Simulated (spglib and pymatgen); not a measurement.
**Sr2LuTaO6: one structure**

```cif
data_Lu4O24Sr8Ta4
_chemical_formula_sum 'Sr8 Lu4 Ta4 O24'
_space_group_name_H-M_alt 'Fm-3m'
_space_group_IT_number 225
_space_group_name_Hall '-F 4 2 3'
_cell_length_a 8.31733
_cell_length_b 8.31733
_cell_length_c 8.31733
_cell_angle_alpha 90.000
_cell_angle_beta 90.000
_cell_angle_gamma 90.000
loop_
_atom_site_label
_atom_site_type_symbol
_atom_site_symmetry_multiplicity
_atom_site_Wyckoff_symbol
_atom_site_fract_x
_atom_site_fract_y
_atom_site_fract_z
_atom_site_occupancy
Sr1 Sr 8 c 0.25000 0.25000 0.25000 1
Lu1 Lu 4 b 0.50000 0.50000 0.50000 1
Ta1 Ta 4 a 0.00000 0.00000 0.00000 1
O1 O 24 e 0.00000 0.00000 0.23994 1
```

Task: Treat the ions as point charges Sr +2, Lu +3, Ta +5, O -2: what are the Madelung potentials and the lattice sum per formula unit?

Result: Ewald energy -354.34 eV per Sr2LuTaO6 (-34189 kJ/mol). Potentials: Sr (8c) -18.63 V, Lu (4b) -34.35 V, Ta (4a) -51.65 V, O (24e) 22.74 V (zero of potential: the cell average). This is the point-charge term alone, without repulsion, polarisation or covalency.

Coordinates from mp-1205553 of the Materials Project (computed, not measured). By spglib and pymatgen, symprec 0.01 Å.
